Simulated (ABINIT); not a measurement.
An input for ABINIT 10.8.3 (MgS (F-43m)):

```
acell 3*1.0 Angstrom
rprim 
  -0.000000000000 2.833120046800 2.833120046800
  2.833120046800 -0.000000000000 2.833120046800
  2.833120046800 2.833120046800 -0.000000000000
ntypat 2
znucl 12 16
natom 2
typat 1 2
xred 
  0.000000000000 0.000000000000 0.000000000000
  0.750000000000 0.750000000000 0.750000000000
pp_dirpath "pseudos"
pseudos "Mg.upf, S.upf"
ecut 38
ngkpt 4 4 4
nshiftk 1
shiftk 0 0 0
kptopt 1
chksymbreak 0
istwfk *1
occopt 1
irdwfk 1
optdriver 4
nband 38
gwcalctyp 10
ecutsigx 38
symsigma 1
nkptgw 8
kptgw 
  0.0000000000 0.0000000000 0.0000000000
  0.2500000000 0.0000000000 0.0000000000
  0.5000000000 0.0000000000 0.0000000000
  0.2500000000 0.2500000000 0.0000000000
  0.5000000000 0.2500000000 0.0000000000
  -0.2500000000 0.2500000000 0.0000000000
  0.5000000000 0.5000000000 0.0000000000
  -0.2500000000 0.5000000000 0.2500000000
bdgw 
  1 18
  1 18
  1 18
  1 18
  1 18
  1 18
  1 18
  1 18
ecuteps 3.9
irdscr 1
ppmodel 1
irdqps 1
indata_prefix "in"
outdata_prefix "out"
tmpdata_prefix "tmp"
```

```sh
OMP_NUM_THREADS=1 mpirun -n 4 abinit run.abi > log
```

Estimate wall time and host memory on 4 MPI ranks of Arm Neoverse N1, shared host.

It took 61 s; on shared hardware allow 31 s to 2 min. Peak host memory was 1.4 GiB.

[Paths, hosts, dates, memory and timing lines, banners, echoed tables and standing remarks are left out of the program output.]

[Logs are printed without paths, hosts, clocks, repeated set-up lines and the standing remarks that a program may print on its own settings, such as how far it seeks lower states.]

[Runs of the session that timed out or met a known fault of the program may be left out.]

[Hosts, paths, dates, database ids (printed as entryN), source tags and the programs' standing remarks are cut or masked in the printed files.]

[G0W0 gaps are taken among the corrected bands and points alone; a level outside them can change the order at an edge.]

[Where the unnamed code stands beside ABINIT at settings called matched, ABINIT's density can come from a denser mesh and the files from another edition; pairs whose starting gaps differed by over 0.03 eV were left out, so agreement reads better than it is.]
